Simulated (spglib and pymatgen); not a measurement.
FeCl$_{4}$: orthorhombic, a = 7.6739 Å, b = 9.2029 Å, c = 3.4964 Å, α = 90.00°, β = 90.00°, γ = 90.00°.

Question: Compute d for (1 1 -2) and (2 -1 3) and their interplanar angle.

Answer: d(1 1 -2) = 1.676 Å, d(2 -1 3) = 1.107 Å, angle between normals 150.4°; both lie in the zone [1 -7 -3].

Question: Compute d for (011) and (0 -2 3) and their interplanar angle.

Answer: d(011) = 3.268 Å, d(0 -2 3) = 1.130 Å, angle between normals 35.0°; both lie in the zone [100].

Question: Give the spacings of the planes (0 2 -1) and (3 -1 1) and the angle between them.

Answer: d(0 2 -1) = 2.784 Å, d(3 -1 1) = 2.014 Å, angle between normals 126.2°; both lie in the zone [1 -3 -6].

Structure: Materials Project mp-1225059, relaxed with DFT. Worked out with spglib and pymatgen to 0.01 Å.
